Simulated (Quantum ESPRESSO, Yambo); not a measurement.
Planning a run of Yambo 5.3.0 on AlAs (F-43m). The input:

```
HF_and_locXC
gw0
dyson
ppa
em1d
rim_cut
RandQpts= 1000000
RandGvec= 1 RL
EXXRLvcs= 100 Ry
VXCRLvcs= 400 Ry
Chimod= "HARTREE"
% BndsRnXp
 1 | 231 |
%
NGsBlkXp= 17 Ry
% LongDrXp
 1 | 1 | 1 |
%
% GbndRnge
 1 | 231 |
%
DysSolver= "n"
ExtendOut
PPAPntXp= 27.21138 eV
% QPkrange
 1 | 1 | 12 | 15 |
 7 | 7 | 12 | 15 |
%
```

```sh
OMP_NUM_THREADS=1 mpirun -n 4 yambo -F gw1.in -J gw1 -C gw1 > gw1.log
```

The stored states that it reads are on a 4×4×4 mesh. It takes space group F-43m (No. 216, cubic). Conventional cell: a = 5.661 Å, b = 5.661 Å, c = 5.661 Å, α = 90.00°, β = 90.00°, γ = 90.00°. Nearest to Al lie 4 As at 2.45 Å. Nearest to As lie 4 Al at 2.45 Å. Farther neighbours are not listed.

Estimate wall time and host memory on 4 MPI ranks of Arm Neoverse V1, shared host.

It took 5.4 min; on shared hardware allow 2.7 min to 11 min. Peak host memory was 2 GiB.

The screening grows as filled bands × empty bands × pairs of k points, times the square of the screening basis for the matrix.

[Paths, hosts, dates, memory and timing lines, banners, echoed tables and standing remarks are left out of the program output.]

[Logs are printed without paths, hosts, clocks, repeated set-up lines and the standing remarks that a program may print on its own settings, such as how far it seeks lower states.]

[Runs of the session that timed out or met a known fault of the program may be left out.]

[Hosts, paths, dates, database ids (printed as entryN), source tags and the programs' standing remarks are cut or masked in the printed files.]

[This study's Quantum ESPRESSO runs used version 7.5.]
